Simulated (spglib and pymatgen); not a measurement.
```yaml
crystal:
  lattice:
    - [-2.07683, 2.07683, 4.17407]
    - [2.07683, -2.07683, 4.17407]
    - [2.07683, 2.07683, -4.17407]
  atoms:
    - { symbol: Cd, position: [0.00000, 0.00000, 0.00000] }
    - { symbol: Ag, position: [0.75000, 0.25000, 0.50000] }
    - { symbol: Ag, position: [0.25000, 0.75000, 0.50000] }
    - { symbol: Ag, position: [0.50000, 0.50000, 0.00000] }
```

Write the same structure as an XYZ file.


```xyz
4
Lattice="-2.0768 2.0768 4.1741 2.0768 -2.0768 4.1741 2.0768 2.0768 -4.1741" Properties=species:S:1:pos:R:3 pbc="T T T"
Cd     0.0000     0.0000     0.0000
Ag     0.0000     2.0768     2.0870
Ag     2.0768     0.0000     2.0870
Ag     0.0000     0.0000     4.1741
```

Structure: Materials Project mp-1183647, relaxed with DFT. Analysis: spglib and pymatgen, 0.01 Å.
